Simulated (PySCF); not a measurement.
Gas-phase reaction: SnF4 + HCl → SnHCl + 2 F2

Method: PySCF energies (xtb for GFN2) plus ideal-gas RRHO corrections (1 bar). † marks an energy on the PBE0/def2-TZVP geometry and frequencies; other levels use their own. CCSD(T) freezes the core. All species are closed-shell singlets. B3LYP is the form with VWN-RPA correlation. Sn: scalar-relativistic def2 core potential, no spin-orbit coupling. SnHCl: computed as isolated molecules; such fragments, hydroxides, amides, oligomers or adducts are transient or little studied in the gas. CCSD(T) isn't extrapolated to the basis-set limit; its ΔH°(298 K) is 1127.8 kJ in def2-SVP and 1174.1 kJ in def2-TZVPP. The harmonic model lacks anharmonicity and excited electronic states, which grow with temperature; levels with a mode under 35 cm⁻¹ are left out.

ΔH° and ΔS° at 298 K: B3LYP/def2-TZVP† 1134 kJ, 167 J/K; CCSD(T)/def2-SVP† 1128 kJ, 167 J/K; GFN2-xTB 693 kJ, 133 J/K.

Task: With the heat capacities included, give log10 K (1 bar) at 600, 1000, 1400, 1600, 2000 K from B3LYP/def2-TZVP†, CCSD(T)/def2-SVP†, GFN2-xTB.

Result: 
| T (K) | B3LYP/def2-TZVP† | CCSD(T)/def2-SVP† | GFN2-xTB |
|---|---|---|---|
| 600 | -90.2 | -89.6 | -53.5 |
| 1000 | -50.9 | -50.5 | -29.6 |
| 1400 | -34.1 | -33.9 | -19.4 |
| 1600 | -28.9 | -28.7 | -16.2 |
| 2000 | -21.6 | -21.4 | -11.8 |
